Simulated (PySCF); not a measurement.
Gas-phase reaction: 2 GaH + Cl2 → GaH2Cl + GaCl

Method: PySCF energies plus ideal-gas RRHO corrections (1 bar). † marks an energy on the PBE0/def2-TZVP geometry and frequencies; other levels use their own. CCSD(T) freezes the core. 6-31G* has spherical d functions here. All species are closed-shell singlets. B3LYP is the form with VWN-RPA correlation. Ga: all electrons, no relativistic terms. GaH, GaH2Cl: computed as isolated molecules; such fragments, hydroxides, amides, oligomers or adducts are transient or little studied in the gas. CCSD(T) isn't extrapolated to the basis-set limit.

| level | ΔH°(298 K), kJ |
|---|---|
| B3LYP/def2-TZVP† | -542 |
| CCSD(T)/def2-SVP† | -583 |
| CCSD(T)/def2-TZVPP† | -575 |
| HF/6-31G* | ? |
| PBE0/def2-QZVP† | -567 |
| PBE0/def2-TZVP | ? |
| ωB97M-V/def2-TZVP† | ? |
| ωB97X-V/def2-TZVP† | ? |

Problem. Some entries are withheld; supply them.

Solution. 
- HF/6-31G*, ΔH°(298 K), kJ: -590
- PBE0/def2-TZVP, ΔH°(298 K), kJ: -569
- ωB97M-V/def2-TZVP†, ΔH°(298 K), kJ: -563
- ωB97X-V/def2-TZVP†, ΔH°(298 K), kJ: -578
